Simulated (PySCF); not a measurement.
A structure optimised at B3LYP-D3(BJ)/def2-TZVPD, used in a PySCF frequency run:

```
B
H 1 1.1996
H 1 1.1996 2 119.58
H 1 1.1996 2 119.58 3 167.17
Na 1 2.9627 2 93.72 4 96.42
```
Charge -1, spin multiplicity 1.

Q: Write its SMILES, formula and point group.

A: [BH3-][Na], BH3Na, C3v

Q: What are its rotational constants (standard atomic weights)?

A: 116.62, 6.4081, 6.4081 GHz
